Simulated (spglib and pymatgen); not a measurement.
```cif
data_H24Ir4Li4Mg4
_chemical_formula_sum 'Li4 Mg4 H24 Ir4'
_space_group_name_H-M_alt 'P-43m'
_space_group_IT_number 215
_space_group_name_Hall 'P -4 2 3'
_cell_length_a 6.66344
_cell_length_b 6.66344
_cell_length_c 6.66344
_cell_angle_alpha 90.000
_cell_angle_beta 90.000
_cell_angle_gamma 90.000
loop_
_atom_site_label
_atom_site_type_symbol
_atom_site_symmetry_multiplicity
_atom_site_Wyckoff_symbol
_atom_site_fract_x
_atom_site_fract_y
_atom_site_fract_z
_atom_site_occupancy
Li1 Li 3 d 0.00000 0.00000 0.50000 1
Li2 Li 1 a 0.00000 0.00000 0.00000 1
Mg1 Mg 1 b 0.50000 0.50000 0.50000 1
Mg2 Mg 3 c 0.00000 0.50000 0.50000 1
H1 H 12 i 0.24759 0.24759 0.50719 1
H2 H 12 i 0.00653 0.24962 0.24962 1
Ir1 Ir 4 e 0.25679 0.25679 0.25679 1
```

Task: Which lines does a powder of this crystal give with Mo Kα radiation (λ = 0.71073 Å)?

Result: Simulated powder pattern, Mo Kα, λ = 0.71073 Å (kinematic, ideal powder, no thermal factors, no anomalous dispersion; the 30 strongest lines at most, above 1 %, up to 2θ = 45°):

```tsv
2θ (°)	d (Å)	I/Imax (%)	hkl
6.11	6.663	2.5	(100)
10.60	3.847	100	(111)
12.25	3.332	39	(200)
17.35	2.356	59	(220)
20.38	2.009	59	(311)
21.29	1.924	11	(222)
22.17	1.848	1.5	(320)
24.63	1.666	12	(400)
26.88	1.529	27	(331)
27.60	1.490	18	(420)
30.29	1.360	25	(422)
32.18	1.282	21	(511)+(333)
33.38	1.237	1.3	(432)+(520)
35.12	1.178	8.0	(440)
36.78	1.126	20	(531)
37.32	1.111	8.9	(442)+(600)
39.42	1.054	10	(620)
40.94	1.016	7.0	(533)
41.43	1.005	4.8	(622)
43.37	0.962	2.5	(444)
44.77	0.933	10	(551)+(711)
```

Coordinates from mp-866640 of the Materials Project (computed, not measured). Worked out with spglib and pymatgen to 0.01 Å.
